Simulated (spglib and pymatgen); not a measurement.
A powder of Dy$_{3}$GaNiSe$_{7}$ is hexagonal.

Simulated powder pattern, Cu Kα, λ = 1.54184 Å (kinematic, ideal powder, no thermal factors, no anomalous dispersion; the 18 strongest lines at most, above 1 %, up to 2θ = 90°):

| 2θ (°) | I/Imax (%) |
|---|---|
| 17.07 | 33 |
| 24.73 | 100 |
| 29.37 | 22 |
| 30.62 | 72 |
| 32.89 | 32 |
| 34.02 | 85 |
| 34.53 | 98 |
| 35.97 | 96 |
| 39.09 | 45 |
| 40.07 | 35 |
| 41.90 | 23 |
| 44.15 | 31 |
| 46.92 | 55 |
| 47.94 | 22 |
| 50.35 | 30 |
| 52.87 | 22 |
| 55.19 | 19 |
| 72.58 | 19 |

### Question
What lattice and cell parameters give these lines?

### Answer
Centring P, a = 9.9863 Å, b = 9.9863 Å, c = 6.4978 Å, α = 90.00°, β = 90.00°, γ = 120.00°. Lines: 17.07° (1 0 -1 1), 24.73° (2 0 -2 1), 29.37° (1 0 -1 2), 30.62° (1 2 -3 1)+(2 1 -3 1), 32.89° (1 1 -2 2), 34.02° (3 0 -3 1), 34.53° (2 0 -2 2), 35.97° (2 2 -4 0), 39.09° (1 2 -3 2)+(2 1 -3 2), 40.07° (3 1 -4 1)+(1 3 -4 1), 41.90° (3 0 -3 2), 44.15° (4 0 -4 1), 46.92° (2 0 -2 3), 47.94° (3 2 -5 1)+(2 3 -5 1), 50.35° (1 4 -5 1)+(4 1 -5 1), 52.87° (3 0 -3 3), 55.19° (3 3 -6 0), 72.58° (3 4 -7 2)+(4 3 -7 2). The structure behind the pattern has space group P6₃ (No. 173); the lines alone need not fix it.

The structure is the DFT-relaxed one (GGA, GGA+U or r2SCAN) of Materials Project entry mp-1191327. Analysis: spglib and pymatgen, 0.01 Å.
